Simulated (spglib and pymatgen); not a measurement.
**AlAu in P2₁/m**

```cif
data_Al4Au4
_chemical_formula_sum 'Al4 Au4'
_space_group_name_H-M_alt 'P21/m'
_space_group_IT_number 11
_space_group_name_Hall '-P 2yb'
_cell_length_a 6.26941
_cell_length_b 3.50319
_cell_length_c 6.26984
_cell_angle_alpha 90.000
_cell_angle_beta 91.518
_cell_angle_gamma 90.000
loop_
_atom_site_label
_atom_site_type_symbol
_atom_site_symmetry_multiplicity
_atom_site_Wyckoff_symbol
_atom_site_fract_x
_atom_site_fract_y
_atom_site_fract_z
_atom_site_occupancy
Al1 Al 2 e 0.43784 0.25000 0.17648 1
Al2 Al 2 e 0.07835 0.25000 0.67795 1
Au1 Au 2 e 0.68892 0.25000 0.51475 1
Au2 Au 2 e 0.81320 0.25000 0.00010 1
```

**Question.** Describe the stacking of atomic layers parallel to (110) and the surface mesh of an ideal cut.

**Answer.** Surface mesh 6.270 Å × 7.182 Å, angle 91.3°, area 45.02 Å². The stacking repeats (up to a lateral shift) every 3.058 Å. Layers (atoms within 0.1 Å grouped), per mesh:

```tsv
layer	height (Å)	atoms	gap to next (Å)
1	0.02	Al2	0.79
2	0.81	Au2	0.38
3	1.19	Au2	0.79
4	1.98	Al2	1.10
```

The structure is the DFT-relaxed one (GGA, GGA+U or r2SCAN) of Materials Project entry mp-1399. (spglib and pymatgen; tolerance 0.01 Å.)
